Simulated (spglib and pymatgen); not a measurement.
A powder of Dy₇Co₆Sn₂₃ is trigonal.

Simulated powder pattern, Cu Kα, λ = 1.54184 Å (kinematic, ideal powder, no thermal factors, no anomalous dispersion; the 18 strongest lines at most, above 1 %, up to 2θ = 90°):

```csv
2θ (°),I/Imax (%)
33.00,18
33.38,100
33.68,63
34.74,52
36.51,11
37.04,47
37.22,28
38.12,23
41.64,17
44.26,10.0
48.01,9.9
57.19,21
57.28,13
58.22,12
61.23,23
65.52,8.4
66.07,12
67.86,8.3
```

What lattice and cell parameters give these lines?

Centring P, a = b = 9.6641 Å, c = 9.8434 Å, α = β = 90.00°, γ = 120.00°. Lines: 33.00° (1 1 -2 3), 33.38° (0 3 -3 1)+(3 0 -3 1), 33.68° (1 2 -3 2)+(2 1 -3 2), 34.74° (2 0 -2 3)+(0 2 -2 3), 36.51° (0004), 37.04° (3 0 -3 2)+(0 3 -3 2), 37.22° (2 2 -4 0), 38.12° (0 1 -1 4)+(1 0 -1 4), 41.64° (2 2 -4 2), 44.26° (4 0 -4 1)+(0 4 -4 1), 48.01° (3 1 -4 3)+(1 3 -4 3), 57.19° (3 3 -6 0), 57.28° (0 3 -3 5)+(3 0 -3 5), 58.22° (5 0 -5 2)+(0 5 -5 2), 61.23° (2 3 -5 4)+(3 2 -5 4), 65.52° (2 4 -6 3)+(4 2 -6 3), 66.07° (3 0 -3 6)+(0 3 -3 6), 67.86° (6 0 -6 1)+(0 6 -6 1). The structure behind the pattern has space group P-3m1 (No. 164); the lines alone need not fix it.

Structure: Materials Project mp-1213064, relaxed with DFT. By spglib and pymatgen, symprec 0.01 Å.
